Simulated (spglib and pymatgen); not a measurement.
Simulated powder pattern, Cu Kα, λ = 1.54184 Å (kinematic, ideal powder, no thermal factors, no anomalous dispersion; the 14 strongest lines at most, above 1 %, up to 2θ = 90°):

```tsv
2θ (°)	I/Imax (%)
18.64	100
35.75	16
36.84	26
37.79	5.7
38.22	10
43.14	25
44.75	45
48.24	9.5
58.99	9.5
63.80	13
64.01	13
64.65	6.0
65.63	6.2
81.82	5.8
```

Which structure gives this pattern?
A. Li4CoRuO6, C2 (No. 5), a = 5.0476 Å, b = 8.7387 Å, c = 5.0927 Å, α = γ = 90.00°, β = 109.35°
B. Li3Mn2CoO6, C2 (No. 5), a = 5.2523 Å, b = 8.7476 Å, c = 5.2393 Å, α = γ = 90.00°, β = 112.05°
C. Li3Co(NiO3)2, C2/m (No. 12), a = 12.9211 Å, b = 2.8451 Å, c = 5.7668 Å, α = γ = 90.00°, β = 103.13°
D. Li3Fe2CoO6, C2/m (No. 12), a = 5.0745 Å, b = 8.7913 Å, c = 5.1455 Å, α = γ = 90.00°, β = 109.10°

C, Li3Co(NiO3)2, C2/m (No. 12), a = 12.9211 Å, b = 2.8451 Å, c = 5.7668 Å, α = γ = 90.00°, β = 103.13°

Other candidates: Li4CoRuO6, DFT-relaxed, Materials Project mp-1222544; Li3Fe2CoO6, DFT-relaxed, Materials Project mp-1222513; Li3Mn2CoO6, DFT-relaxed, Materials Project mp-1304294.

The structure is the DFT-relaxed one (GGA, GGA+U or r2SCAN) of Materials Project entry mp-754316. By spglib and pymatgen, symprec 0.01 Å.
